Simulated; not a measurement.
Unnamed-code run on SrTe (I4mm, 2 atoms in the cell): self-consistent single point.

Level of theory: PBE, PAW files (plane waves; the unnamed code).

The change in words: lattice scaled by 0.98; basis.ecutrho_ratio: default → 10. Reference geometry:
```xyz
2
Lattice="0.0000 3.3400 3.3400 3.3400 0.0000 3.3400 3.3400 3.3400 0.0000" Properties=species:S:1:pos:R:3 pbc="T T T"
Sr     0.0000     0.0000     0.0500
Te     3.3400     3.3400     3.3400
```

Reference input (self-consistent single point, DFT, PBE, plane waves, PAW files): basis.ecutwfc = 420 eV; kpoints.mp_grid.grid = 7 7 7; hamiltonian.xc = pbe; hamiltonian.pseudopotentials = {kind: paw} (the program's default PAW files); scf.occupations.method = fermi_dirac; scf.occupations.width = 0.05 eV. This run's input differs from it in these lines:

Input for the unnamed code:
```diff
@@ -3,5 +3,5 @@
   lattice:
-    - [0.000000, 3.339990, 3.339990]
-    - [3.339990, 0.000000, 3.339990]
-    - [3.339990, 3.339990, 0.000000]
+    - [0.000000, 3.273190, 3.273190]
+    - [3.273190, 0.000000, 3.273190]
+    - [3.273190, 3.273190, 0.000000]
   atoms:
@@ -11,2 +11,3 @@
   ecutwfc: 420.0
+  ecutrho_ratio: 10
 kpoints:
```

Output, abridged:

```
SCF iter   1: F=—  HF=-10528.142613 eV  |F-HF|=—  |Δ(HF+E_count)|=         —  Δρ=3.09e-2  dr2=1.18e0  ethr=3.10e-3  ⟨swp⟩=8.4  Hψ=5022  notcnv=0
all-band conjugate gradients solve this SCF's bands
preconditioner: auto → none
SCF iter   2: F=—  HF=-10527.727834 eV  |F-HF|=—  |Δ(HF+E_count)|=   4.15e-1  Δρ=1.09e-2  dr2=1.04e-1  ethr=3.10e-3  ⟨swp⟩=3.6  Hψ=1862  notcnv=0
SCF iter   3: F=—  HF=-10527.731382 eV  |F-HF|=—  |Δ(HF+E_count)|=   3.55e-3  Δρ=5.63e-3  dr2=1.73e-2  ethr=4.00e-4  ⟨swp⟩=3.0  Hψ=1061  notcnv=0
SCF iter   4: F=—  HF=-10527.741992 eV  |F-HF|=—  |Δ(HF+E_count)|=   1.06e-2  Δρ=7.92e-4  dr2=4.15e-4  ethr=6.67e-5  ⟨swp⟩=2.0  Hψ=1008  notcnv=0
SCF iter   5: F=—  HF=-10527.742176 eV  |F-HF|=—  |Δ(HF+E_count)|=   1.84e-4  Δρ=1.28e-4  dr2=5.16e-6  ethr=1.60e-6  ⟨swp⟩=3.0  Hψ=1200  notcnv=0
SCF iter   6: F=—  HF=-10527.742184 eV  |F-HF|=—  |Δ(HF+E_count)|=   8.27e-6  Δρ=1.68e-5  dr2=1.36e-7  ethr=1.98e-8  ⟨swp⟩=2.0  Hψ=892  notcnv=0
SCF iter   7: F=-10527.742184 eV  HF=-10527.742184 eV  |F-HF|=1.92e-8  |Δ(HF+E_count)|=   9.16e-8  Δρ=5.66e-6  dr2=3.04e-8  ethr=3.85e-10  ⟨swp⟩=9.5  Hψ=3840  notcnv=0
SCF 1 converged in 7 iterations: F = -10527.742184 eV  dr2 = 3.04e-8
Free energy (F): -10527.742184 eV
Internal energy: -10527.742184 eV  (E = F + TS)
E sigma→0 (E₀):  -10527.742184 eV
Fermi energy:    8.106604 eV
--- Forces (eV/Å), atoms counted from 1 ---
  atom   1  Sr     0.00000000     0.00000000    -0.15945810
  atom   2  Te    -0.00000000     0.00000000     0.15926295
--- Stress (GPa, compression-positive) ---
        2.964012       0.000000       0.000000
        0.000000       2.964012       0.000000
        0.000000       0.000000       3.084173
  P = ⅓ Tr σ = 3.0041 GPa (30.041 kbar)
  The stress holds the Pulay correction. Without it, at fixed plane waves, as pw.x and ABINIT print it: P = 2.9938 GPa
```

The run converged in 7 iterations. Against the reference run the free energy rises by 23.9 meV/atom, the pressure goes from 0.61 to 3.00 GPa, the largest force goes from 0.127 to 0.159 eV/Å and the gap on the mesh goes from 1.796 to 1.637 eV.

The starting cell has typed, rounded lattice constants, without a prior relaxation at this level. Its lattice was rescaled by up to half a per cent. One atom was moved a little off its site on purpose. For this run, on top of that: lattice scaled by 0.98. Spin-orbit coupling is off. The unnamed code's pressure includes its estimate of the finite-basis (Pulay) stress.
